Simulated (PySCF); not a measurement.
Gas-phase reaction: B(OH)3 + B2O + 2 O ⇌ (HBO2)3

Energies from PySCF (xtb for GFN2), thermal terms from the rigid-rotor harmonic-oscillator model, ideal gas at 1 bar. S°(298 K) at PBE0/def2-TZVP differs from the NASA 1993 table for B2O (+19 J/mol/K), (HBO2)3 (+10 J/mol/K); whether the harmonic model or the table's entry is off was not settled. † marks an energy on the PBE0/def2-TZVP geometry and frequencies; other levels use their own. CCSD(T) freezes the core. 6-31G* has spherical d functions here. Open shells (unrestricted): O (multiplicity 3, electronic degeneracy 9); the rest are closed-shell singlets. GFN2 has no spin-polarisation term. Spin-orbit splitting is ignored; it lowers the true energy and changes the entropy of O. B3LYP is the form with VWN-RPA correlation. CCSD(T) isn't extrapolated to the basis-set limit. The harmonic model lacks anharmonicity and excited electronic states, which grow with temperature; levels with a mode under 35 cm⁻¹ are left out. Strong static correlation: B2O. Internal rotation in B(OH)3, (HBO2)3 is treated as a harmonic vibration of one conformer, which makes the entropy rough. Soft modes under 120 cm⁻¹ make the harmonic entropy rough for B2O.

ΔH° and ΔS° at 298 K: B3LYP/6-31G* -1924 kJ, -470 J/K; B3LYP/def2-TZVP† -1889 kJ, -483 J/K; BLYP/def2-TZVP† -1883 kJ, -483 J/K; CCSD(T)/def2-SVP† -1853 kJ, -483 J/K; GFN2-xTB -2605 kJ, -458 J/K.

Task: With the heat capacities included, give log10 K (1 bar) at 500, 600, 1000, 1600, 2500 K from B3LYP/6-31G*, B3LYP/def2-TZVP†, BLYP/def2-TZVP†, CCSD(T)/def2-SVP†, GFN2-xTB.

Result: 
```json
[
 {"T (K)": "500", "B3LYP/6-31G*": "176.3", "B3LYP/def2-TZVP†": "172.0", "BLYP/def2-TZVP†": "171.4", "CCSD(T)/def2-SVP†": "168.2", "GFN2-xTB": "248.2"},
 {"T (K)": "600", "B3LYP/6-31G*": "142.7", "B3LYP/def2-TZVP†": "139.0", "BLYP/def2-TZVP†": "138.5", "CCSD(T)/def2-SVP†": "135.9", "GFN2-xTB": "202.8"},
 {"T (K)": "1000", "B3LYP/6-31G*": "75.6", "B3LYP/def2-TZVP†": "73.1", "BLYP/def2-TZVP†": "72.8", "CCSD(T)/def2-SVP†": "71.2", "GFN2-xTB": "112.0"},
 {"T (K)": "1600", "B3LYP/6-31G*": "37.9", "B3LYP/def2-TZVP†": "36.1", "BLYP/def2-TZVP†": "35.9", "CCSD(T)/def2-SVP†": "35.0", "GFN2-xTB": "61.1"},
 {"T (K)": "2500", "B3LYP/6-31G*": "15.5", "B3LYP/def2-TZVP†": "14.1", "BLYP/def2-TZVP†": "14.0", "CCSD(T)/def2-SVP†": "13.3", "GFN2-xTB": "30.7"}
]
```
